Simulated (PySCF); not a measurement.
# From computed data to an observable: chemical shift, span and skew from a shielding tensor

CH₄O₂Si, SMILES O=C(O)[SiH3]. Atoms are numbered in the order given.

```xyz
8

O      1.0108     1.3000     0.2145
C      0.5420     0.1997     0.0733
O      1.3031    -0.9152     0.0656
Si    -1.3309    -0.1970    -0.1591
H      2.2255    -0.6288     0.1905
H     -1.5087    -0.9214    -1.4470
H     -2.0723     1.0894    -0.1671
H     -1.7749    -1.0587     0.9703
```
Charge 0, spin multiplicity 1.

Coordinates come from a ωB97X-D3(BJ)/def2-SVP optimisation. One conformer was computed; it need not be the lowest.

GIAO shieldings from PBE/pcSseg-1 in PySCF, non-relativistic, no solvent. The symmetric part of the tensor of C2 has the principal values -94.2, 33.9, 71.5 ppm. The same nucleus in TMS has σ = 182.0 ppm at this level (PySCF, at its B3LYP-D3(BJ)/def2-TZVP geometry).

### Question
Work out the isotropic shielding, the ¹³C shift against TMS, the span and the skew.

### Answer

σ(iso) = (σ11 + σ22 + σ33)/3 = 3.7 ppm. δ = σ(ref) − σ(iso) = 182.0 − (3.7) = 178.3 ppm.
Span Ω = σ33 − σ11 = 165.7 ppm. Skew κ = 3(σ(iso) − σ22)/Ω = -0.55. Tumbling in solution averages the tensor to δ; in a static solid the shielding alone would spread this spin-1/2 line over Ω.
